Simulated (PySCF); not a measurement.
Gas-phase reaction: 4 CH3CN ⇌ C2H2 (acetylene) + 2 C3H5 (allyl) + 4 N

Computed with PySCF (xtb for GFN2) and rigid-rotor harmonic-oscillator thermochemistry at 1 bar. The comparison is the NASA 1993 polynomial table, which mixes measured and estimated data. S°(298 K) at PBE0/def2-TZVP differs from the NASA 1993 table for C3H5 (allyl) (-17 J/mol/K); whether the harmonic model or the table's entry is off was not settled. † marks an energy on the PBE0/def2-TZVP geometry and frequencies; other levels use their own. CCSD(T) freezes the core. 6-31G* has spherical d functions here. Open shells (unrestricted): C3H5 (allyl) (multiplicity 2), N (multiplicity 4); the rest are closed-shell singlets. GFN2 has no spin-polarisation term. B3LYP is the form with VWN-RPA correlation. CCSD(T) isn't extrapolated to the basis-set limit; its ΔH°(298 K) is 1986.2 kJ in def2-SVP and 2057.9 kJ in def2-TZVPP. The harmonic model lacks anharmonicity and excited electronic states, which grow with temperature; levels with a mode under 35 cm⁻¹ are left out. The table's entry may be an old estimate for CH3CN, C3H5 (allyl) (not checked at source). Warning, spin contamination: C3H5 (allyl) (CCSD(T)/def2-TZVPP†, HF/6-31G*).

ΔH° and ΔS° at 298 K: table 2199 kJ, 390 J/K; B3LYP/6-31G* 2143 kJ, 361 J/K; BLYP/def2-TZVP† 2242 kJ, 360 J/K; CCSD(T)/def2-TZVPP† 2058 kJ, 360 J/K; GFN2-xTB 3591 kJ, 363 J/K; HF/6-31G* 1028 kJ, 362 J/K.

With the heat capacities included, give log10 K at 800, 1000, 1800, 2000, 2500 K for each.


```tsv
T (K)	table	B3LYP/6-31G*	BLYP/def2-TZVP†	CCSD(T)/def2-TZVPP†	GFN2-xTB	HF/6-31G*
800	-122.4	-120.2	-126.8	-114.7	-214.7	-47.3
1000	-93.4	-91.9	-97.2	-87.6	-167.5	-33.5
1800	-41.7	-41.3	-44.3	-39.0	-83.3	-8.8
2000	-35.2	-35.0	-37.7	-32.9	-72.8	-5.6
2500	-23.5	-23.5	-25.8	-21.9	-53.8	0.0
```
Ten kJ in ΔG° is worth 0.65 decades in K at 800 K and 0.21 at 2500 K. Holding ΔH° and ΔS° at their 298 K values would give -25.6 (table), -25.9 (B3LYP/6-31G*), -28.1 (BLYP/def2-TZVP†) at 2500 K.
